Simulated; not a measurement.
# Stack of 2H-WSSe under 2H-HfCl2, upper layer turned by 180° in a perpendicular field

Wanted: the out-of-plane response of the stack of 2H-WSSe under 2H-HfCl2, upper layer turned by 180°. A positive field points along +c.

Method: plane-wave DFT, PBE-D3(BJ), built-in PAW.

## 1. Set-up

The cell holds 6 atoms: 1 Se, 1 W, 1 S, 2 Cl and 1 Hf. Its edges and angles: a = 3.405 Å, b = 3.405 Å, c = 51.363 Å, α = 90.0°, β = 90.0°, γ = 120.0°. Regions: layer 1: 2H-WSSe, 3 atoms (1 Se, 1 W and 1 S); layer 2: 2H-HfCl2, 3 atoms (2 Cl and 1 Hf). Vacuum lies along c.

## 2. Relaxing the slab

The starting cell is a guess, so the in-plane lattice and the atoms are relaxed first, with the slab cut off from its images along the normal.

The input, input.yaml:

```yaml
crystal:
  lattice:
    - [3.40535, 0.0, 0.0]
    - [-1.702675, 2.9491196088, 0.0]
    - [0.0, 0.0, 51.3632662668]
  atoms:
    - { symbol: Se, position: [0.3333333333, 0.6666666667, 0.4010648367] }
    - { symbol: W, position: [0.0, 0.0, 0.4382649619] }
    - { symbol: S, position: [0.3333333333, 0.6666666667, 0.4712475387] }
    - { symbol: Cl, position: [0.0, 0.0, 0.5306284975] }
    - { symbol: Hf, position: [0.3333333333, 0.6666666667, 0.5647818304] }
    - { symbol: Cl, position: [0.0, 0.0, 0.5989351633] }
  periodic: [true, true, false]
kpoints:
  mp_grid: { grid: [12, 12, 1] }
hamiltonian:
  xc: pbe
  dispersion: d3bj
scf:
  occupations: { method: fermi_dirac, width: 0.05 }
  convergence: { dr2_threshold: 1.0e-09 }
relax:
  f_tol: 0.004
  max_steps: 90
  cell: {}
output:
  write_potential: true
  write_density: true
  volumetric_format: npy
```

Run with:

```
> dft run input.yaml --threads 2 --pin off --max-ram 4096MiB --backend cpu --events-out ev --progress --plain --runs-dir out
```

Numbers of over 12 decimals in the logs are rounded to 6 here.

The log of the run:

```text
Warning: relax.cell: scf.convergence.dr2_threshold = 1e-9 eV is looser than the 1.47580670685e-10 eV advised for a relaxation that steers and ends on the stress (1e-10 eV for each atom of the cell: 6, times the square of relax.cell.stress_2d_tol = 0.05 N/m over 20.2 Å (the atoms' height at the walk's start and 5 Å past either face), 2.480e-2 GPa, over a crystal's default 0.05). What an SCF threshold leaves in a stress goes as its square root, and in the free energy as the threshold itself, and one threshold admits the most on a small cell: [figures from the program's tests cut] Set scf.convergence.dr2_threshold to 1.47580670685e-10 eV or tighter. [rest of the remark cut]
Engine: dft, x86_64-unknown-linux-gnu
Pseudopotentials: kind: paw
Pseudopotential: Se, paw, valence charge 16, recommended cutoff 420 eV (normal), Se.paw
Pseudopotential: W, paw, valence charge 14, recommended cutoff 420 eV (normal), W.paw
Pseudopotential: S, paw, valence charge 6, recommended cutoff 420 eV (normal), S.paw
Pseudopotential: Cl, paw, valence charge 7, recommended cutoff 420 eV (normal), Cl.paw
Pseudopotential: Hf, paw, valence charge 26, recommended cutoff 420 eV (normal), Hf.paw
Functional definition: PBE
  parameter kappa = 0.804
  parameter beta = 0.066725
  exchange = pbe_x(kappa = kappa, mu = beta*pi^2/3)
  correlation = pbe_c(beta = beta)
Crystal: 6 atoms, lattice volume = 515.830 Å³
Basis set: ecut = 420 eV, 10131 PW (Γ), exchange–correlation on 48×48×720 points (8 copies of the dense FFT grid, shifted against one another)
Bands: 46, of which v1, the nominal top of the filled ones, is band 38 counted from 1 (37 counted from 0)
Symmetry: 6 space group operations
Space group: P3m1 (ITA 156), of the structure as read, at distance tolerance 8.0e-5 Å
k-points: 19 of 144 (time reversal used)
Non-local potential: Se, projectors of the file, l = 0: 2, l = 1: 2, l = 2: 3, l = 3: 1
Non-local potential: W, projectors of the file, l = 0: 3, l = 1: 2, l = 2: 2, l = 3: 1
Non-local potential: S, projectors of the file, l = 0: 2, l = 1: 2, l = 2: 2
Non-local potential: Cl, projectors of the file, l = 0: 2, l = 1: 2, l = 2: 2
Non-local potential: Hf, projectors of the file, l = 0: 3, l = 1: 2, l = 2: 2, l = 3: 3
PAW form: soft (Blöchl's): semilocal exchange-correlation on the pseudo side does not see the compensation charge
PAW one-centre angular grid: Se, 590 points (default); XC on 64 Gauss nodes
PAW one-centre angular grid: W, 590 points (default); XC on 64 Gauss nodes
PAW one-centre angular grid: S, 110 points (default); XC on 64 Gauss nodes
PAW one-centre angular grid: Cl, 110 points (default); XC on 64 Gauss nodes
PAW one-centre angular grid: Hf, 590 points (default); XC on 64 Gauss nodes
Initial density: superposition of atomic densities (neutral atoms: chi_scale 0, normalization atom), corrected by the library's trained network
Initial wavefunctions: pseudopotential atomic-orbital guess
Functional: x = pbe(κ = 0.804, μ = 0.219515), c = pbe(β = 0.066725)
SCF iter   1: F=—  HF=-34643.610315 eV  |F-HF|=—  |Δ(HF+E_count)|=         —  Δρ=2.41e-3  dr2=5.99e-2  ethr=1.77e-3  ⟨swp⟩=13.2  Hψ=5188  notcnv=0
preconditioner: auto → LDOS  [insulator: Δε(μ)=0.283 eV  Ē_g=10.532 eV  σ=0.050 eV  W_gap=0.86  n_scr=32 (ndim 8)  ℏωp=11.6 eV  f_vac=0.734  D(μ)=0.12/eV (n_scr^D=2)  ε∞_Penn≈2.2  β→1.0]
SCF iter   2: F=—  HF=-34643.630896 eV  |F-HF|=—  |Δ(HF+E_count)|=   2.06e-2  Δρ=1.90e-3  dr2=1.41e-1  ethr=7.89e-5  ⟨swp⟩=4.3  Hψ=2400  notcnv=0  defer=21
SCF iter   3: F=—  HF=-34643.623106 eV  |F-HF|=—  |Δ(HF+E_count)|=   7.79e-3  Δρ=1.40e-3  dr2=8.43e-2  ethr=7.89e-5  ⟨swp⟩=3.9  Hψ=1850  notcnv=0  defer=21
SCF iter   4: F=—  HF=-34643.615704 eV  |F-HF|=—  |Δ(HF+E_count)|=   7.40e-3  Δρ=5.78e-4  dr2=9.74e-3  ethr=7.89e-5  ⟨swp⟩=2.3  Hψ=1236  notcnv=0  defer=21
SCF iter   5: F=—  HF=-34643.614487 eV  |F-HF|=—  |Δ(HF+E_count)|=   1.22e-3  Δρ=1.46e-4  dr2=4.45e-4  ethr=1.28e-5  ⟨swp⟩=2.7  Hψ=1410  notcnv=0  defer=21
SCF iter   6: F=—  HF=-34643.614485 eV  |F-HF|=—  |Δ(HF+E_count)|=   1.52e-6  Δρ=5.21e-5  dr2=5.70e-5  ethr=5.86e-7  ⟨swp⟩=3.1  Hψ=1893  notcnv=0  defer=21
SCF iter   7: F=—  HF=-34643.614423 eV  |F-HF|=—  |Δ(HF+E_count)|=   6.21e-5  Δρ=1.99e-5  dr2=1.81e-6  ethr=7.50e-8  ⟨swp⟩=2.9  Hψ=1629  notcnv=0  defer=21
SCF iter   8: F=—  HF=-34643.614279 eV  |F-HF|=—  |Δ(HF+E_count)|=   1.45e-4  Δρ=9.10e-6  dr2=1.40e-6  ethr=2.38e-9  ⟨swp⟩=3.4  Hψ=2051  notcnv=0  defer=21
SCF iter   9: F=—  HF=-34643.614279 eV  |F-HF|=—  |Δ(HF+E_count)|=   5.23e-8  Δρ=3.70e-6  dr2=9.44e-8  ethr=1.84e-9  ⟨swp⟩=2.8  Hψ=1349  notcnv=0  defer=21
SCF iter  10: F=—  HF=-34643.614279 eV  |F-HF|=—  |Δ(HF+E_count)|=   1.73e-7  Δρ=1.65e-6  dr2=4.14e-8  ethr=1.24e-10  ⟨swp⟩=3.1  Hψ=1883  notcnv=0  defer=21
SCF iter  11: F=—  HF=-34643.614279 eV  |F-HF|=—  |Δ(HF+E_count)|=   2.55e-8  Δρ=5.78e-7  dr2=3.64e-9  ethr=5.44e-11  ⟨swp⟩=3.0  Hψ=1512  notcnv=0  defer=21
SCF iter  12: F=-34643.614279 eV  HF=-34643.614279 eV  |F-HF|=1.68e-9  |Δ(HF+E_count)|=   5.48e-9  Δρ=2.89e-7  dr2=5.62e-10  ethr=1.32e-12  ⟨swp⟩=12.2  Hψ=6993  notcnv=0
SCF 1 converged in 12 iterations: F = -34643.614279 eV  dr2 = 5.62e-10
  greatest PAW one-centre occupation: 1.000 electrons in one spin orbital (limit 2), on the Se atom at site 0 (counted from 0), in its partial waves of l = 2
relax step   1: F+E_penalty+E_count = -34643.61427897 eV  Δ(F+E_penalty+E_count) = +0.000e0 eV  max|allowed force component| = 3.092e0 eV/Å  Δτ_max = 0.0000 Å  P = -16.038 N/m  Ω = 515.830 Å³  fix = [c, alpha, beta]  reactions: c -0.000 N/m  (12 SCF iters, accepted)
Crystal: 6 atoms, lattice volume = 505.688 Å³
Basis set: ecut = 420 eV, 9975 PW (Γ), exchange–correlation on 48×48×720 points (8 copies of the dense FFT grid, shifted against one another)
Initial density: handed on by an earlier stage of this run
Initial wavefunctions: those handed on with the density
iter 1 solved again at ethr=3.39e-4 eV; its pass at ethr=3.10e-3 eV (dr2=2.57e-1 eV) is discarded
SCF iter   1: F=—  HF=-34644.566240 eV  |F-HF|=—  |Δ(HF+E_count)|=         —  Δρ=5.27e-3  dr2=2.86e-1  ethr=3.39e-4  ⟨swp⟩=2.4  Hψ=5587  notcnv=0
eigensolver tolerance schedule calibrated: the retry pair's looser diagonalisation under-reported the residual by θ = 0.10 (0.11/decade); ethr = c·dr2/N_el runs at the constant in force after the calibration composes with the one it found (an armed cap, an earlier calibration), c = 9.0e-2
[...]
SCF iter  12: F=—  HF=-34644.674446 eV  |F-HF|=—  |Δ(HF+E_count)|=   3.94e-9  Δρ=5.54e-7  dr2=1.60e-9  ethr=3.31e-11  ⟨swp⟩=2.5  Hψ=1360  notcnv=0  defer=24
SCF iter  13: F=-34644.674446 eV  HF=-34644.674446 eV  |F-HF|=1.68e-9  |Δ(HF+E_count)|=   2.34e-9  Δρ=1.51e-7  dr2=1.69e-10  ethr=1.32e-12  ⟨swp⟩=13.1  Hψ=7506  notcnv=0
SCF 3 converged in 13 iterations: F = -34644.674446 eV  dr2 = 1.69e-10
relax step   3: F+E_penalty+E_count = -34644.67444567 eV  Δ(F+E_penalty+E_count) = -1.555e-1 eV  max|allowed force component| = 5.878e-1 eV/Å  Δτ_max = 0.1852 Å  P = +5.681 N/m  Ω = 458.307 Å³  energy of the carried Pulay correction = +1.645e-3 eV  fix = [c, alpha, beta]  reactions: c +0.000 N/m  (13 SCF iters, accepted)
[...]
relax step   4: F+E_penalty+E_count = -34644.73034494 eV  Δ(F+E_penalty+E_count) = -5.590e-2 eV  max|allowed force component| = 7.235e-2 eV/Å  Δτ_max = 0.0964 Å  P = -0.615 N/m  Ω = 475.417 Å³  energy of the carried Pulay correction = +1.136e-3 eV  fix = [c, alpha, beta]  reactions: c -0.000 N/m  (12 SCF iters, accepted)
[...]
relax step   5: F+E_penalty+E_count = -34644.73156225 eV  Δ(F+E_penalty+E_count) = -1.217e-3 eV  max|allowed force component| = 3.829e-2 eV/Å  Δτ_max = 0.0584 Å  P = -0.254 N/m  Ω = 474.467 Å³  energy of the carried Pulay correction = +1.164e-3 eV  fix = [c, alpha, beta]  reactions: c -0.000 N/m  (11 SCF iters, accepted)
[...]
relax step   6: F+E_penalty+E_count = -34644.73156558 eV  Δ(F+E_penalty+E_count) = -3.326e-6 eV  max|allowed force component| = 6.716e-2 eV/Å  Δτ_max = 0.0212 Å  P = +0.162 N/m  Ω = 474.090 Å³  energy of the carried Pulay correction = +1.175e-3 eV  fix = [c, alpha, beta]  (10 SCF iters, rejected (line search))
[...]
relax step   7: F+E_penalty+E_count = -34644.73201022 eV  Δ(F+E_penalty+E_count) = -4.480e-4 eV  max|allowed force component| = 1.409e-2 eV/Å  Δτ_max = 0.0106 Å  P = -0.088 N/m  Ω = 474.034 Å³  energy of the carried Pulay correction = +1.176e-3 eV  fix = [c, alpha, beta]  reactions: c -0.000 N/m  (10 SCF iters, accepted)
[...]
relax step   8: F+E_penalty+E_count = -34644.73214805 eV  Δ(F+E_penalty+E_count) = -1.378e-4 eV  max|allowed force component| = 1.923e-3 eV/Å  Δτ_max = 0.0107 Å  P = -0.005 N/m  Ω = 473.796 Å³  energy of the carried Pulay correction = +1.183e-3 eV  fix = [c, alpha, beta]  reactions: c -0.000 N/m  (10 SCF iters, accepted)
Initial wavefunctions: pseudopotential atomic-orbital guess (no wavefunctions were taken with the density)
iter 1 solved again at ethr=1.09e-7 eV; its pass at ethr=3.10e-3 eV (dr2=8.26e-5 eV) is discarded
SCF iter   1: F=—  HF=-34644.730976 eV  |F-HF|=—  |Δ(HF+E_count)|=         —  Δρ=4.96e-5  dr2=1.57e-6  ethr=1.09e-7  ⟨swp⟩=6.6  Hψ=10093  notcnv=0
preconditioner: auto → LDOS  [metal: Δε(μ)=0.025 eV  Ē_g=11.091 eV  σ=0.050 eV  W_gap=0.13  n_scr=32 (ndim 8)  ℏωp=12.1 eV  f_vac=0.741  D(μ)=0.31/eV (n_scr^D=4)  β→1.0]
SCF iter   2: F=—  HF=-34644.730870 eV  |F-HF|=—  |Δ(HF+E_count)|=   1.06e-4  Δρ=2.69e-5  dr2=2.83e-6  ethr=2.06e-9  ⟨swp⟩=4.1  Hψ=2466  notcnv=0
SCF iter   3: F=—  HF=-34644.730865 eV  |F-HF|=—  |Δ(HF+E_count)|=   5.08e-6  Δρ=1.18e-5  dr2=1.82e-6  ethr=2.06e-9  ⟨swp⟩=3.7  Hψ=1985  notcnv=0
SCF iter   4: F=—  HF=-34644.730865 eV  |F-HF|=—  |Δ(HF+E_count)|=   1.36e-7  Δρ=8.47e-6  dr2=4.08e-6  ethr=2.06e-9  ⟨swp⟩=2.9  Hψ=1995  notcnv=0
SCF iter   5: F=—  HF=-34644.730864 eV  |F-HF|=—  |Δ(HF+E_count)|=   3.72e-7  Δρ=3.03e-6  dr2=2.60e-7  ethr=2.06e-9  ⟨swp⟩=2.4  Hψ=1047  notcnv=0
SCF iter   6: F=—  HF=-34644.730864 eV  |F-HF|=—  |Δ(HF+E_count)|=   2.66e-8  Δρ=1.10e-6  dr2=1.04e-8  ethr=3.42e-10  ⟨swp⟩=3.0  Hψ=1472  notcnv=0
SCF iter   7: F=-34644.730864 eV  HF=-34644.730864 eV  |F-HF|=1.24e-9  |Δ(HF+E_count)|=  5.82e-11  Δρ=4.71e-7  dr2=6.50e-10  ethr=1.32e-12  ⟨swp⟩=15.2  Hψ=9447  notcnv=0
SCF 9 converged in 7 iterations: F = -34644.730864 eV  dr2 = 6.50e-10
relax step   9: F+E_penalty+E_count = -34644.73086440 eV  Δ(F+E_penalty+E_count) = +1.284e-3 eV  max|allowed force component| = 1.888e-3 eV/Å  Δτ_max = 0.0000 Å  P = -0.004 N/m  Ω = 473.796 Å³  fix = [c, alpha, beta]  reactions: c -0.000 N/m  stress off target by 4.04e-3 N/m on what of the cell is left free  SCF on the basis re-selected at this cell (its energy is not comparable with the rows above)  (7 SCF iters)
basis re-selected at this cell: Δ(F+E_penalty+E_count) = +1.284e-3 eV, ΔP = +0.001 N/m vs the last step (what re-selecting the basis moved, of the pressure what is left beyond the Pulay correction that the steps carried, after the strain that the cell walked since its last selection, with what the two solves' SCF thresholds leave and, on support functions, any second-order correction that the steps lacked; it is no m [...]
SCF converged after 7 iterations
Free energy (F): -34644.730864 eV
Harris-Foulkes:  -34644.730864 eV  (|F-HF|=1.24e-9)
Internal energy: -34644.728407 eV  (E = F + TS)
E sigma→0 (E₀):  -34644.729636 eV
Entropy (-TS):   -0.002457 eV (-0.409 meV/atom)
Fermi energy:    -3.580990 eV
--- Per-component energies (eV) ---
  E_band       = -1914.926787
  E_kinetic    = 1425.713211
  E_local      = -505272.413286  (includes V_loc(G=0)·N_el)
  E_nonlocal   = -1753.924389
  E_hartree    = 251550.807174
  E_xc         = -984.021144
  E_vxc        = -937.030998  (∫ρ·V_xc dr)
  E_paw        = -19319.162215  (= ΣΔE_a)
  E_vpaw       = 1521.111314  (= ΣTr[D̂ρ^β])
  E_aug_tail   = -0.000493  (compensation charges beyond the density's cutoff)
  E_ewald      = 239710.185821
  E_disp       = -1.913087  (pairwise vdW)
  E_smearing   = -0.002457  (= −TS)
  E_closure    = -0.000000  (closes the sum)
  Σ components = -34644.730864   (vs F -34644.730864, Δ=0.00e0)
--- Forces (eV/Å), atoms counted from 1 ---
  atom   1  Se     0.00000000     0.00000000     0.00154904
  atom   2  W      0.00000000    -0.00000000    -0.00188586
  atom   3  S      0.00000000     0.00000000    -0.00025562
  atom   4  Cl     0.00000000    -0.00000000    -0.00036432
  atom   5  Hf     0.00000000     0.00000000     0.00094643
  atom   6  Cl     0.00000000    -0.00000000     0.00002135
  max |Σ_I F_I| component: 1.10e-5 eV/Å
--- 2D stress c σ (N/m, compression-positive) ---
       -0.004038       0.000000      -0.000000
        0.000000      -0.004038      -0.000000
       -0.000000      -0.000000      -0.000000
  P = ½ c Tr σ = -0.0040 N/m
--- Band table (eV; the first three rows and the last of 19) ---
  k-point 0: bands = [... 34 lower, -6.5248, -6.5248, -5.2264, -4.5101, -2.3286, -2.3286, -2.2176, -2.2176, ... 4 higher]
  k-point 1: bands = [... 34 lower, -6.6701, -6.4969, -5.2533, -4.5326, -2.4872, -2.3966, -2.3470, -2.2558, ... 4 higher]
  k-point 2: bands = [... 34 lower, -6.9265, -6.5875, -5.4887, -4.5819, -2.9746, -2.6114, -2.4855, -2.3229, ... 4 higher]
  k-point 18: bands = [... 34 lower, -8.3716, -7.4793, -5.2073, -3.5900, -3.5648, -2.1216, -1.4671, -1.2499, ... 4 higher]
  the weakly bound empty levels are not read free of the cell's end (no_gap_told)
--- Relaxed structure (8 steps of the walk, 7 accepted, 1 SCFs on fresh bases) ---
  F+E_penalty+E_count = -34644.73086440 eV   max|allowed force component| = 1.888e-3 eV/Å   (the final SCF, on the basis selected at the relaxed cell)
  cell:  # Å, volume = 473.7956 Å³
    - [3.263652, 1.0487748680111357e-17, 0]
    - [-1.631826, 2.826406, 0]
    - [0, 0, 51.3632662668]
  atoms:
    - { symbol: Se, position: [0.333333, 0.666667, 0.406893] }
    - { symbol: W, position: [4.910479285309987e-18, -3.700743415524893e-17, 0.440024] }
    - { symbol: S, position: [0.333333, 0.666667, 0.469678] }
    - { symbol: Cl, position: [-5.507739654724585e-18, -3.7007434155248937e-17, 0.528655] }
    - { symbol: Hf, position: [0.333333, 0.666667, 0.562715] }
    - { symbol: Cl, position: [-5.520730773408321e-18, -3.7007434155248937e-17, 0.596957] }
```

Elapsed: 9.1 min, on 2 threads of Intel Xeon at 2.50GHz (Skylake/Cascade Lake), shared host; peak memory 0.97 GiB; 17 min of CPU time.

Relaxation path:

| step | energy less that of the first step (eV) | largest force component (eV/Å) | volume (Å³) |
| --- | --- | --- | --- |
| 1 | 0.0000 | 3.0923 | 515.83 |
| 2 | -0.9046 | 0.8258 | 505.69 |
| 3 | -1.0602 | 0.5878 | 458.31 |
| 4 | -1.1161 | 0.0723 | 475.42 |
| 5 | -1.1173 | 0.0383 | 474.47 |
| 6 | -1.1173 | 0.0672 | 474.09 |
| 7 | -1.1177 | 0.0141 | 474.03 |
| 8 | -1.1179 | 0.0019 | 473.80 |
| 9* | -1.1166 | 0.0019 | 473.80 |

Relaxation steps marked * repeat the geometry before them on a plane-wave basis chosen anew for their cell, so energy and pressure can jump there. Relaxation step 6 was tried and not accepted.

The run keeps the 6 symmetry operations that it works with, so distortions that break them were not tested.

| cell as run | before | after | change |
| --- | --- | --- | --- |
| a (Å) | 3.405 | 3.264 | -4.2 % |
| b (Å) | 3.405 | 3.264 | -4.2 % |

The atoms that moved most (Å, along periodic axes as changes of fractional coordinates times the final cell, across vacuum about the mean position):

| atom | dx | dy | dz | length |
| --- | --- | --- | --- | --- |
| Se1 | 0.000 | 0.000 | 0.299 | 0.299 |
| Hf5 | 0.000 | 0.000 | -0.106 | 0.106 |
| Cl6 | 0.000 | 0.000 | -0.102 | 0.102 |
| Cl4 | 0.000 | 0.000 | -0.101 | 0.101 |
| W2 | 0.000 | 0.000 | 0.090 | 0.090 |
| S3 | 0.000 | 0.000 | -0.081 | 0.081 |

The relaxed structure:

```xyz
6
Lattice="3.2637 0.0000 0.0000 -1.6318 2.8264 0.0000 0.0000 0.0000 51.3633" Properties=species:S:1:pos:R:3
Se    0.0000    1.8843   20.8994
W     0.0000    0.0000   22.6011
S     0.0000    1.8843   24.1242
Cl    0.0000    0.0000   27.1535
Hf    0.0000    1.8843   28.9029
Cl    0.0000    0.0000   30.6617
```

This step gave:

| Property | Result |
| --- | --- |
| energy at zero smearing | -34644.7296 eV |

The lattice constant a goes from 3.405 to 3.264 Å.

(Continued in part 2 of 2.)

[Logs are printed without paths, hosts, clocks, repeated set-up lines and the standing remarks that a program may print on its own settings, such as how far it seeks lower states.]

[Hosts, paths, dates, database ids (printed as entryN), source tags and the programs' standing remarks are cut or masked in the printed files.]

[Maps of the electrostatic potential energy from the program leave out the sawtooth potential of an applied field or a dipole correction, so their vacuum need not be flat; planar profiles and work functions include it.]
